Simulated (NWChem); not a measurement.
Isomers of C$_{3}$H$_{6}$Se, each optimised at PBE0/def2-SVP with NWChem, gas phase unless a solvent is named. Flexible species stand in one conformer each, which need not be the lowest. This build's default masses of Se (78.918 u) and Br (79.917 u) are each other's, which moves their modes by up to 0.6 %. Relative energies count from the lowest isomer at each level and are electronic, without zero-point energy, on those geometries.

A: C(=C)[Se]C
B: C=CC[SeH]
C: C1C[Se]C1
D: [SeH]C1CC1

```csv
quantity,A,B,C,D
"relative energy, PBE/def2-SVP (kcal/mol)",5.8,3.7,0.0,7.2
"relative energy, B3LYP/def2-SVP (kcal/mol)",3.2,0.2,0.0,7.2
"highest harmonic frequency (cm⁻¹), PBE0/def2-SVP",3265,3264,3177,3254
```
